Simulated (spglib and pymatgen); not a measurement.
# RbNbCl6 in C2/c

Space group C2/c (No. 15); a = 12.088 Å, b = 6.278 Å, c = 12.208 Å, α = γ = 90.00°, β = 101.71°

```json
[
 {"atom": "Rb", "site": "4e", "symmetry": "2", "x": "0.0000", "y": "0.1066", "z": "0.2500"},
 {"atom": "Nb", "site": "4c", "symmetry": "-1", "x": "0.2500", "y": "0.2500", "z": "0.0000"},
 {"atom": "Cl", "site": "8f", "symmetry": "1", "x": "0.4205", "y": "0.1046", "z": "0.1055"},
 {"atom": "Cl", "site": "8f", "symmetry": "1", "x": "0.2141", "y": "0.4146", "z": "0.1647"},
 {"atom": "Cl", "site": "8f", "symmetry": "1", "x": "0.1486", "y": "0.0571", "z": "0.5366"}
]
```

Decompose the zone-centre vibrations into irreducible representations and say which are IR or Raman active.

Point group 2/m, 16 atoms in the primitive cell, 48 modes. Γ = 10Ag + 11Bg + 13Au + 14Bu. Acoustic: Au + 2Bu. IR active: 12Au + 12Bu. Raman active: 10Ag + 11Bg. Silent: none. (Labels as in phonopy's character tables, standard setting.)

The structure is the DFT-relaxed one (GGA, GGA+U or r2SCAN) of Materials Project entry mp-1209219. Analysis: spglib and pymatgen, 0.01 Å.
